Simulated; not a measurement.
Molecule: Na$_{3}$ (charge 0, doublet). It need not be the lowest isomer of its formula. SMILES: [Na][Na][Na]
Geometry: optimised at B3LYP-D3(BJ)/def2-TZVP.

Parts of the frozen-core correlation energy in def2-SVP (hartree). Frozen orbitals: 15; correlated occupied orbitals by spin: 2 and 1; virtual: 28 and 29. UHF or UKS for open shells. Spin-orbit coupling is left out. Non-relativistic.

| term | value |
|---|---|
| reference (HF) | -485.38066 |
| MP2 opposite-spin | ___ |
| MP2 same-spin | ___ |
| CCSD correlation | ___ |
| (T) | -0.00068 |
| CCSDT minus CCSD(T) | -0.00048 |
| T1 diagnostic | 0.072 |
| largest doubles amplitude | 0.121 |
| <S^2> of the reference | 0.916 |

Q: Complete the blanks.

A: 
- MP2 opposite-spin, value: -0.01568
- MP2 same-spin, value: -0.00098
- CCSD correlation, value: -0.02974
